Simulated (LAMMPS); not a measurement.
Simulation of Au (fcc) with 75 % of Au sites Pd, 4000 atoms, at 1190 K and 0 GPa, heated as the crystal.

Level of theory: classical MD, pair style eam, the elements' _u3.eam files (universal-3 set of Foiles, Baskes and Daw); code LAMMPS.

| r (Å) | g(r), Au-Pd | g(r), Pd-Pd | g(r), Au-Au |
|---|---|---|---|
| 2.100 | 0.001 | 0.000 | 0.000 |
| 2.140 | 0.000 | 0.000 | 0.000 |
| 2.180 | 0.005 | 0.004 | 0.000 |
| 2.220 | 0.011 | 0.013 | 0.010 |
| 2.260 | 0.035 | 0.032 | 0.026 |
| 2.300 | 0.079 | 0.085 | 0.045 |
| 2.340 | 0.181 | 0.168 | 0.090 |
| 2.380 | 0.313 | 0.331 | 0.233 |
| 2.420 | 0.554 | 0.624 | 0.401 |
| 2.460 | 0.877 | 0.962 | 0.626 |
| 2.500 | 1.31 | 1.45 | 0.942 |
| 2.540 | 1.76 | 1.92 | 1.39 |
| 2.580 | 2.30 | 2.38 | 1.84 |
| 2.620 | 2.70 | 2.88 | 2.32 |
| 2.660 | 3.17 | 3.20 | 2.63 |
| 2.700 | 3.42 | 3.46 | 2.88 |
| 2.740 | 3.58 | 3.54 | 3.36 |
| 2.780 | 3.60 | 3.53 | 3.39 |
| 2.820 | 3.43 | 3.42 | 3.16 |
| 2.860 | 3.31 | 3.17 | 3.18 |
| 2.900 | 2.97 | 2.85 | 2.87 |
| 2.940 | 2.65 | 2.55 | 2.66 |
| 2.980 | 2.31 | 2.19 | 2.35 |
| 3.020 | 1.99 | 1.82 | 2.04 |
| 3.060 | 1.69 | 1.54 | 1.79 |
| 3.100 | 1.40 | 1.26 | 1.53 |
| 3.140 | 1.10 | 1.03 | 1.21 |
| 3.180 | 0.853 | 0.829 | 0.918 |
| 3.220 | 0.689 | 0.663 | 0.763 |
| 3.260 | 0.559 | 0.515 | 0.625 |
| 3.300 | 0.435 | 0.426 | 0.512 |
| 3.340 | 0.352 | 0.344 | 0.396 |
| 3.380 | 0.305 | 0.297 | 0.337 |
| 3.420 | 0.284 | 0.277 | 0.294 |
| 3.460 | 0.261 | 0.255 | 0.315 |
| 3.500 | 0.260 | 0.256 | 0.261 |
| 3.540 | 0.284 | 0.274 | 0.250 |
| 3.580 | 0.295 | 0.301 | 0.300 |
| 3.620 | 0.325 | 0.343 | 0.364 |
| 3.660 | 0.375 | 0.365 | 0.342 |
| 3.700 | 0.414 | 0.419 | 0.430 |
| 3.740 | 0.455 | 0.469 | 0.484 |
| 3.780 | 0.528 | 0.512 | 0.491 |
| 3.820 | 0.557 | 0.574 | 0.540 |
| 3.860 | 0.581 | 0.601 | 0.596 |
| 3.900 | 0.615 | 0.624 | 0.608 |
| 3.940 | 0.642 | 0.651 | 0.683 |
| 3.980 | 0.665 | 0.658 | 0.654 |
| 4.020 | 0.659 | 0.645 | 0.666 |
| 4.060 | 0.666 | 0.651 | 0.680 |
| 4.100 | 0.637 | 0.647 | 0.585 |
| 4.140 | 0.604 | 0.621 | 0.655 |
| 4.180 | 0.584 | 0.591 | 0.571 |
| 4.220 | 0.555 | 0.572 | 0.550 |
| 4.260 | 0.543 | 0.555 | 0.539 |
| 4.300 | 0.528 | 0.537 | 0.557 |
| 4.340 | 0.533 | 0.557 | 0.535 |
| 4.380 | 0.578 | 0.578 | 0.559 |
| 4.420 | 0.637 | 0.643 | 0.670 |
| 4.460 | 0.701 | 0.735 | 0.701 |
| 4.500 | 0.815 | 0.831 | 0.774 |
| 4.540 | 0.943 | 0.986 | 0.912 |
| 4.580 | 1.07 | 1.12 | 1.04 |
| 4.620 | 1.24 | 1.29 | 1.22 |
| 4.660 | 1.40 | 1.43 | 1.37 |
| 4.700 | 1.53 | 1.57 | 1.55 |
| 4.740 | 1.66 | 1.71 | 1.63 |
| 4.780 | 1.80 | 1.80 | 1.78 |
| 4.820 | 1.86 | 1.87 | 1.87 |
| 4.860 | 1.90 | 1.91 | 1.90 |
| 4.900 | 1.89 | 1.89 | 1.87 |
| 4.940 | 1.84 | 1.84 | 1.91 |
| 4.980 | 1.79 | 1.78 | 1.73 |
| 5.020 | 1.65 | 1.66 | 1.67 |
| 5.060 | 1.55 | 1.52 | 1.56 |
| 5.100 | 1.41 | 1.39 | 1.44 |
| 5.140 | 1.28 | 1.26 | 1.29 |
| 5.180 | 1.17 | 1.16 | 1.19 |
| 5.220 | 1.05 | 1.04 | 1.07 |
| 5.260 | 0.975 | 0.948 | 0.986 |
| 5.300 | 0.897 | 0.887 | 0.972 |
| 5.340 | 0.856 | 0.847 | 0.862 |
| 5.380 | 0.833 | 0.827 | 0.854 |
| 5.420 | 0.813 | 0.823 | 0.815 |
| 5.460 | 0.814 | 0.806 | 0.806 |
| 5.500 | 0.814 | 0.826 | 0.841 |
| 5.540 | 0.825 | 0.840 | 0.802 |
| 5.580 | 0.848 | 0.841 | 0.854 |
| 5.620 | 0.839 | 0.837 | 0.835 |
| 5.660 | 0.836 | 0.834 | 0.843 |
| 5.700 | 0.834 | 0.820 | 0.860 |
| 5.740 | 0.828 | 0.829 | 0.828 |
| 5.780 | 0.832 | 0.816 | 0.791 |
| 5.820 | 0.826 | 0.809 | 0.803 |
| 5.860 | 0.828 | 0.818 | 0.846 |
| 5.900 | 0.840 | 0.810 | 0.845 |
| 5.940 | 0.864 | 0.849 | 0.847 |
| 5.980 | 0.878 | 0.863 | 0.903 |
| 6.020 | 0.907 | 0.889 | 0.930 |
| 6.060 | 0.946 | 0.921 | 0.909 |
| 6.100 | 0.966 | 0.965 | 0.978 |
| 6.140 | 1.01 | 1.00 | 1.01 |
| 6.180 | 1.05 | 1.03 | 1.01 |

Read from the full data:
- state found: crystal; no diffusion seen in 30 ps
- first peak of g(r), Au-Pd: 2.77 Å, height 3.6
- coordination number of Au by Pd: 9.3 (counted to 3.50 Å)
- coordination number of Pd by Au: 3.09 (counted to 3.50 Å)
- first peak of g(r), Pd-Pd: 2.76 Å, height 3.5

Caution: the random arrangement on this lattice is imposed, and need not be a phase that exists in equilibrium. Caution: a run this short can hold a crystal over, or a liquid under, the potential's melting point.
